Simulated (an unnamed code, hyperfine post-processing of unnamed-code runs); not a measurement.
# Li3Mn2SbO6: working out a paramagnetic 7Li shift

A spin-polarised calculation (DFT, PBEsol+U, plane-wave PAW, default files (PAW set soft_2), collinear spin, scalar-relativistic; the unnamed code) with all Mn moments parallel (S = 2.5 each) puts a spin density ρ↑ − ρ↓ of 0.02218 e/Å³, counted along the moments, at one Li nucleus (9 Mn through links of 78 to 85° (4), 89 to 95° (4), 160 to 167° (3) and 174° (2)). Take g = 2, spin-only moments and Θ = 0 K (a pure Curie law); γ/2π of 7Li is 16.5483 MHz/T.

**Task.** Find the contact field, the hyperfine constant and the contact shift at 320 K and 380 K, supposing that the crystal is a paramagnet with these local moments at both.

1. A spin density ρ_s carries a moment density μB ρ_s, and the contact field is B_c = (2μ₀/3) μB ρ_s. For 1 e/Å³ that is 7.769 T, so B_c = 0.1723 T.

2. With H = A S·I summed over the ions, A = γB_c/(2πS) = 16.5483 × 0.1723 / 2.5 = 1.14 MHz.

3. In a field B0 the paramagnet reaches only a fraction of saturation, M/M_sat = g μB (S + 1) B0 / [3 k_B (T − Θ)]. At 320 K this is 4.8979e-03 per tesla, or 4.60 % at 9.4 T.

4. The shift is that fraction of B_c over B0, so B0 drops out: δ = 0.1723 × 4.8979e-03 × 10⁶ = 844 ppm at 320 K.

5. At 380 K it scales by (320 − Θ)/(380 − Θ) = 0.842, to 711 ppm.

6. The sign says that the spin at the nucleus is parallel to the Mn moments, as where half-filled orbitals delocalise onto the site. Over this level and the 1 other of the session's ladder with the same moment and an open gap (any hybrids aside), the field runs from 0.135 to 0.172 T. Spin flips in this cell gave a rough Θ of -359 K, not relied on, which would scale the first shift by 0.47. Orbital and pseudocontact parts are not included.

Wall times in the study that this comes from, which may hold more runs than are used here (unnamed code, Li3Mn2SbO6, 12 atoms), all on 4 threads of Arm Neoverse N1, shared host:

| run | level | k-mesh | cutoff | runs | wall time |
| --- | --- | --- | --- | --- | --- |
| relaxation of atoms and fields at the nuclei | PBEsol+U, spin-polarised | 7×7×4 | 420 eV | 1 | 2.4 min |
| SCF and fields at the nuclei | PBEsol+U, spin-polarised | 8×8×4 | 420 eV | 2 | 65 s to 1.8 min each |
| SCF and fields at the nuclei | PBEsol, spin-polarised | 8×8×4 | 420 eV | 1 | 67 s |
| SCF and fields at the nuclei | r2SCAN, spin-polarised | 8×8×4 | 500 eV | 1 | 2.8 min |
| SCF and fields at the nuclei | B3LYP, spin-polarised | 5×5×3 | 420 eV | 1 | 5.6 min |
| SCF and fields at the nuclei (altered settings) | PBEsol+U, spin-polarised | 8×8×4 | 420 eV | 1 | 58 s |

[Hosts, paths, dates, database ids (printed as entryN), source tags and the programs' standing remarks are cut or masked in the printed files.]
